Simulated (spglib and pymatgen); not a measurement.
```cif
data_B8Co20P4
_chemical_formula_sum 'Co20 B8 P4'
_space_group_name_H-M_alt 'I4/mcm'
_space_group_IT_number 140
_space_group_name_Hall '-I 4 2c'
_cell_length_a 5.36704
_cell_length_b 5.36704
_cell_length_c 10.25570
_cell_angle_alpha 90.000
_cell_angle_beta 90.000
_cell_angle_gamma 90.000
loop_
_atom_site_label
_atom_site_type_symbol
_atom_site_symmetry_multiplicity
_atom_site_Wyckoff_symbol
_atom_site_fract_x
_atom_site_fract_y
_atom_site_fract_z
_atom_site_occupancy
Co1 Co 4 c 0.00000 0.00000 0.00000 1
Co2 Co 16 l 0.32966 0.17034 0.13984 1
B1 B 8 h 0.12203 0.37797 0.00000 1
P1 P 4 a 0.00000 0.00000 0.25000 1
```

Compute the powder pattern for Cu Kα radiation (λ = 1.54184 Å).

Simulated powder pattern, Cu Kα, λ = 1.54184 Å (kinematic, ideal powder, no thermal factors, no anomalous dispersion; the 30 strongest lines at most, above 1 %, up to 2θ = 90°):

```csv
2θ (°),d (Å),I/Imax (%),hkl
23.44,3.795,4.2,(110)
29.28,3.051,6.7,(112)
33.39,2.684,3.7,(200)
35.00,2.564,15,(004)
37.84,2.378,10,(202)
38.52,2.337,67,(211)
42.55,2.125,42,(114)
46.21,1.964,100,(213)
47.94,1.898,21,(220)
49.15,1.854,67,(204)
53.62,1.709,8.5,(006)
54.03,1.697,50,(310)
59.26,1.559,6.9,(215)
73.31,1.291,12,(411)
73.93,1.282,7.8,(008)
74.75,1.270,1.7,(226)
75.09,1.265,4.5,(330)
76.12,1.251,20,(217)
77.76,1.228,1.5,(332)
78.65,1.216,18,(413)
79.60,1.204,5.9,(316)
79.94,1.200,6.6,(420)
80.85,1.189,8.9,(404)
85.62,1.134,25,(334)
89.08,1.099,1.7,(415)
```

Coordinates from mp-1188319 of the Materials Project (computed, not measured). By spglib and pymatgen, symprec 0.01 Å.
